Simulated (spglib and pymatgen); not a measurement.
KScBP2HO9 structure problem

The cell below is in an arbitrary setting: basis, origin, orientation and order of atoms are not standard.

```yaml
crystal:
  lattice:
    - [5.82922, 8.38471, 0.00000]
    - [-0.48949, -8.38471, 0.00000]
    - [-6.33076, 8.20712, -8.34082]
  atoms:
    - { symbol: B, position: [0.21390, 0.83861, 0.08330] }
    - { symbol: B, position: [0.55570, 0.75501, 0.20030] }
    - { symbol: H, position: [0.82000, 0.11621, 0.15790] }
    - { symbol: H, position: [0.94960, 0.47741, 0.12570] }
    - { symbol: K, position: [0.48410, 0.95261, 0.52140] }
    - { symbol: K, position: [0.28550, 0.64101, 0.76220] }
    - { symbol: O, position: [0.15000, 0.80541, 0.18860] }
    - { symbol: O, position: [0.61960, 0.78821, 0.09500] }
    - { symbol: O, position: [0.96760, 0.61641, 0.98220] }
    - { symbol: O, position: [0.80200, 0.97721, 0.30140] }
    - { symbol: O, position: [0.10380, 0.76491, 0.39430] }
    - { symbol: O, position: [0.11960, 0.83151, 0.84840] }
    - { symbol: O, position: [0.66580, 0.82871, 0.88930] }
    - { symbol: O, position: [0.64900, 0.40171, 0.84590] }
    - { symbol: O, position: [0.54620, 0.32961, 0.17810] }
    - { symbol: O, position: [0.78850, 0.62161, 0.48630] }
    - { symbol: O, position: [0.98110, 0.97201, 0.79730] }
    - { symbol: O, position: [0.10300, 0.78571, 0.59200] }
    - { symbol: O, position: [0.22340, 0.26401, 0.10550] }
    - { symbol: O, position: [0.18120, 0.58201, 0.97660] }
    - { symbol: O, position: [0.58840, 0.01161, 0.30700] }
    - { symbol: O, position: [0.65000, 0.76211, 0.43520] }
    - { symbol: O, position: [0.12060, 0.19191, 0.43770] }
    - { symbol: O, position: [0.66660, 0.80791, 0.69160] }
    - { symbol: P, position: [0.86530, 0.03121, 0.83530] }
    - { symbol: P, position: [0.77770, 0.81291, 0.34100] }
    - { symbol: P, position: [0.90430, 0.56241, 0.44830] }
    - { symbol: P, position: [0.99190, 0.78071, 0.94260] }
    - { symbol: Sc, position: [0.35670, 0.26761, 0.83730] }
    - { symbol: Sc, position: [0.41290, 0.32601, 0.44630] }
```

Q: Find the space group, the conventional cell and the occupied Wyckoff positions.

A: Triclinic, point group -1, Pearson symbol aP30; the primitive cell holds 30 atoms. Sites, in one of the equivalent choices of origin:

Space group P-1 (No. 2); a = 5.3397 Å, b = 8.3990 Å, c = 8.4731 Å, α = 88.22°, β = 79.94°, γ = 86.66°

```
atom  site  symmetry       x       y       z
----  ----  --------  ------  ------  ------
K       2i         1  0.7197  0.3231  0.1204
Sc      2i         1  0.2764  0.1966  0.8045
B       2i         1  0.1124  0.2712  0.4415
H       2i         1  0.4191  0.1319  0.4839
P       2i         1  0.2130  0.0604  0.1935
P       2i         1  0.1937  0.5760  0.3008
O       2i         1  0.4399  0.6366  0.2041
O       2i         1  0.2816  0.1966  0.5468
O       2i         1  0.4665  0.0034  0.2475
O       2i         1  0.0282  0.4067  0.7934
O       2i         1  0.0384  0.1540  0.3348
O       2i         1  0.0592  0.9234  0.1555
O       2i         1  0.1251  0.6649  0.4637
O       2i         1  0.2680  0.1795  0.0498
O       2i         1  0.2576  0.3964  0.3404
```

The structure is the DFT-relaxed one (GGA, GGA+U or r2SCAN) of Materials Project entry mp-23808. (spglib and pymatgen; tolerance 0.01 Å.)
